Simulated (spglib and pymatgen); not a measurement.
Simulated powder pattern, Cu Kα1, λ = 1.54056 Å (kinematic, ideal powder, no thermal factors, no anomalous dispersion; the 14 strongest lines at most, above 1 %, up to 2θ = 90°):

```json
[
 {"2θ (°)": "13.93", "I/Imax (%)": "55"},
 {"2θ (°)": "19.43", "I/Imax (%)": "75"},
 {"2θ (°)": "20.05", "I/Imax (%)": "40"},
 {"2θ (°)": "23.26", "I/Imax (%)": "100"},
 {"2θ (°)": "28.07", "I/Imax (%)": "56"},
 {"2θ (°)": "31.05", "I/Imax (%)": "56"},
 {"2θ (°)": "34.74", "I/Imax (%)": "20"},
 {"2θ (°)": "35.11", "I/Imax (%)": "27"},
 {"2θ (°)": "45.53", "I/Imax (%)": "13"},
 {"2θ (°)": "47.56", "I/Imax (%)": "20"},
 {"2θ (°)": "51.04", "I/Imax (%)": "25"},
 {"2θ (°)": "54.60", "I/Imax (%)": "13"},
 {"2θ (°)": "54.86", "I/Imax (%)": "20"},
 {"2θ (°)": "59.50", "I/Imax (%)": "14"}
]
```

To which candidate does the pattern belong?
A. Zn7H10(SO9)2, P-1 (No. 2), a = 5.5719 Å, b = 8.1662 Å, c = 9.0297 Å, α = 67.10°, β = 86.34°, γ = 85.51°
B. ZrZn(SO4)3, R3c, hexagonal axes (No. 161), a = b = 8.8478 Å, c = 22.7301 Å, α = β = 90.00°, γ = 120.00°
C. CaZr(SO4)3, R3c, hexagonal axes (No. 161), a = b = 9.1224 Å, c = 23.3736 Å, α = β = 90.00°, γ = 120.00°

B, ZrZn(SO4)3, R3c, hexagonal axes (No. 161), a = b = 8.8478 Å, c = 22.7301 Å, α = β = 90.00°, γ = 120.00°

Other candidates: Zn7H10(SO9)2, DFT-relaxed, Materials Project mp-1195318; CaZr(SO4)3, DFT-relaxed, Materials Project mp-2713932.

Structure: Materials Project mp-2713859, relaxed with DFT. (spglib and pymatgen; tolerance 0.01 Å.)
